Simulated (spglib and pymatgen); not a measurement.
V$_{5}$As$_{3}$: orthorhombic, a = 9.4295 Å, b = 7.5216 Å, c = 6.4639 Å, α = 90.00°, β = 90.00°, γ = 90.00°.

Q: Give the spacings of the planes (3 -1 1) and (103) and the angle between them.

A: d(3 -1 1) = 2.646 Å, d(103) = 2.101 Å, angle between normals 54.1°; both lie in the zone [-3 -8 1].

Q: Give the spacings of the planes (332) and (1 -1 3) and the angle between them.

A: d(332) = 1.676 Å, d(1 -1 3) = 2.023 Å, angle between normals 65.1°; both lie in the zone [11 -7 -6].

Q: Compute d for (321) and (320) and their interplanar angle.

A: d(321) = 2.260 Å, d(320) = 2.412 Å, angle between normals 20.5°; both lie in the zone [-2 3 0].

Structure: Materials Project mp-505541, relaxed with DFT. (spglib and pymatgen; tolerance 0.01 Å.)
